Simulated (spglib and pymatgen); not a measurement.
LaSi: orthorhombic, a = 4.6049 Å, b = 13.4516 Å, c = 6.6460 Å, α = 90.00°, β = 90.00°, γ = 90.00°.

Give the spacings of the planes (2 -2 3) and (-1 1 3) and the angle between them.

d(2 -2 3) = 1.553 Å, d(-1 1 3) = 1.975 Å, angle between normals 72.4°; both lie in the zone [-1 -1 0].

Compute d for (322) and (113) and their interplanar angle.

d(322) = 1.365 Å, d(113) = 1.975 Å, angle between normals 39.0°; both lie in the zone [4 -7 1].

Compute d for (311) and (0 -1 2) and their interplanar angle.

d(311) = 1.486 Å, d(0 -1 2) = 3.226 Å, angle between normals 79.0°; both lie in the zone [1 -2 -1].

Structure: Materials Project mp-7083, relaxed with DFT. By spglib and pymatgen, symprec 0.01 Å.
